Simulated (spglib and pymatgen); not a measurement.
Zr3ZnCu2 structure problem

An unreduced description of a crystal follows.

```xyz
24
Lattice="-5.9809 5.9809 0.0000 5.9809 0.0000 5.9809 5.9809 5.9809 0.0000" Properties=species:S:1:pos:R:3 pbc="T T T"
Cu    -2.4531     8.0917     0.7797
Cu     1.5718     8.0917     4.8046
Cu     6.5183     9.1262     3.7701
Cu     4.5623     9.1262     1.8141
Cu     3.5278     6.1357     4.8046
Cu     4.5623    11.0822     3.7701
Cu    -4.4091     6.1357     0.7797
Cu     0.5373     5.1013     1.8141
Zn    -1.9359     5.6185     1.2969
Zn     1.0546     5.6185     4.2874
Zn     1.0546     2.6280     1.2969
Zn     4.0450     8.6090     4.2874
Zr     2.5498     7.1137     2.1590
Zr     4.9071     1.1328     5.7826
Zr    -0.4407     7.7469     2.7921
Zr     5.5403     6.4806     2.7921
Zr     5.5403     4.1233     5.1495
Zr     2.5498     1.1328     3.4253
Zr     8.5307     4.7564     5.7826
Zr     3.1829     4.1233     2.7921
Zr     2.5498     3.4901     5.7826
Zr    -0.4407    10.1042     0.4348
Zr     6.1734     7.1137     5.7826
Zr     1.9166    10.1042     2.7921
```

### Question
What is the symmetry of this crystal? Give space group, standard cell and sites.

### Answer
Cubic, point group m-3m, Pearson symbol cF96; the primitive cell holds 24 atoms. Sites, in one of the equivalent choices of origin:

Space group Fd-3m, origin choice 1 (No. 227); a = 11.962 Å, b = 11.962 Å, c = 11.962 Å, α = 90.00°, β = 90.00°, γ = 90.00°

| atom | site | symmetry | x | y | z |
|---|---|---|---|---|---|
| Zr | 48f | 2.mm | 0.0000 | 0.0000 | 0.3029 |
| Zn | 16c | .-3m | 0.1250 | 0.1250 | 0.1250 |
| Cu | 32e | .3m | 0.3318 | 0.3318 | 0.3318 |

The structure is the DFT-relaxed one (GGA, GGA+U or r2SCAN) of Materials Project entry mp-1192282. Analysis: spglib and pymatgen, 0.01 Å.
